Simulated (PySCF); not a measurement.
Stepwise substitution at one centre (Si Br-OH). Gas-phase values, no solvent. One relaxed conformer stands for each flexible species; it need not be the lowest. Strings in code marks are SMILES.

The HOMO from two functionals at the same geometries (PBE0-D4/def2-TZVP), both in PySCF: PBE-D3(BJ)/def2-TZVP and PBE0-D4/def2-TZVP. 

```tsv
species	PBE-D3(BJ)/def2-TZVP (eV)
0 of 4 Br replaced by OH	-7.40
1 of 4 Br replaced by OH (`O[Si](Br)(Br)Br` (H–O–Si–Br torsion 180°))	-7.23
2 of 4 Br replaced by OH	-7.12
3 of 4 Br replaced by OH (`O[Si](O)(Br)O`)	-7.16
4 of 4 Br replaced by OH (`O[Si](O)(O)O`)	-7.33
```

**Question.** What does PBE0-D4/def2-TZVP give for each?

**Answer.** 
- 0 of 4 Br replaced by OH: -8.69
- 1 of 4 Br replaced by OH (`O[Si](Br)(Br)Br` (H–O–Si–Br torsion 180°)): -8.52
- 2 of 4 Br replaced by OH: -8.43
- 3 of 4 Br replaced by OH (`O[Si](O)(Br)O`): -8.54
- 4 of 4 Br replaced by OH (`O[Si](O)(O)O`): -9.11
Over these rows, drawn at random from the members with no instability flagged (it was tested for open shells, ions and some series alone), PBE minus PBE0-D4: mean +1.41 eV, from +1.29 eV to +1.78 eV.
